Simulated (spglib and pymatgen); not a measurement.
Space group P6₃/mmc (No. 194); a = b = 8.230 Å, c = 7.930 Å, α = β = 90.00°, γ = 120.00°

```json
[
 {"atom": "Tb", "site": "6h", "symmetry": "mm2", "x": "0.5117", "y": "0.0234", "z": "0.2500"},
 {"atom": "Tb", "site": "2b", "symmetry": "-6m2", "x": "0.0000", "y": "0.0000", "z": "0.2500"},
 {"atom": "Si", "site": "12k", "symmetry": ".m.", "x": "0.1654", "y": "0.3309", "z": "0.0026"},
 {"atom": "Pd", "site": "4f", "symmetry": "3m.", "x": "0.3333", "y": "0.6667", "z": "0.0434"}
]
```

In the conventional cell, repeated periodically, the Pd atom at (0.3333, 0.6667, 0.0434) of the first cell is replaced by Sc; no atom relaxes.

Q: Give the symmetry of the changed crystal and its independent sites.

A: Trigonal, point group 3m (order 6, from 24), Pearson symbol hP24. (No energy is implied.) Sites in one of the equivalent settings:

Space group P3m1 (No. 156); a = b = 8.230 Å, c = 7.930 Å, α = β = 90.00°, γ = 120.00°

```
atom  site  symmetry       x       y       z
----  ----  --------  ------  ------  ------
Tb      3d       .m.  0.0234  0.5117  0.7500
Tb      3d       .m.  0.5117  0.0234  0.2500
Tb      1a       3m.  0.0000  0.0000  0.7500
Tb      1a       3m.  0.0000  0.0000  0.2500
Si      3d       .m.  0.3309  0.1654  0.5026
Si      3d       .m.  0.1654  0.3309  0.4974
Si      3d       .m.  0.1654  0.3309  0.0026
Si      3d       .m.  0.3309  0.1654  0.9974
Pd      1c       3m.  0.6667  0.3333  0.5434
Pd      1b       3m.  0.3333  0.6667  0.4566
Sc      1b       3m.  0.3333  0.6667  0.0434
Pd      1c       3m.  0.6667  0.3333  0.9566
```

Coordinates from mp-1208531 of the Materials Project (computed, not measured). Worked out with spglib and pymatgen to 0.01 Å.
